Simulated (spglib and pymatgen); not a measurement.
```
CELL_PARAMETERS angstrom
      4.42151     0.00000     0.00000
     -2.21076     3.82914     0.00000
      0.00000     0.00000    15.82755
ATOMIC_POSITIONS crystal
  Tm 0.00000 0.00000 0.75000
  Tm 0.00000 0.00000 0.25000
  Tm 0.00000 0.00000 0.50000
  Tm 0.00000 0.00000 0.00000
  Zn 0.66667 0.33333 0.66312
  Zn 0.33333 0.66667 0.33688
  Zn 0.33333 0.66667 0.16312
  Zn 0.66667 0.33333 0.83688
  Sn 0.66667 0.33333 0.11287
  Sn 0.33333 0.66667 0.88713
  Sn 0.33333 0.66667 0.61287
  Sn 0.66667 0.33333 0.38713
```

Task: Give the reciprocal lattice vectors (with 2π) and the volume of the Brillouin zone.

Result: rows in 1/Å:
```
1.4210  0.8204  0.0000
0.0000  1.6409  0.0000
0.0000  0.0000  0.3970
```

Zone volume 0.9257 Å⁻³.

Task: Reduce the Γ-centred 12×12×4 Monkhorst–Pack mesh by symmetry and time reversal: how many points are left?

Result: 57 of 576.

The structure is the DFT-relaxed one (GGA, GGA+U or r2SCAN) of Materials Project entry mp-1207958. By spglib and pymatgen, symprec 0.01 Å.
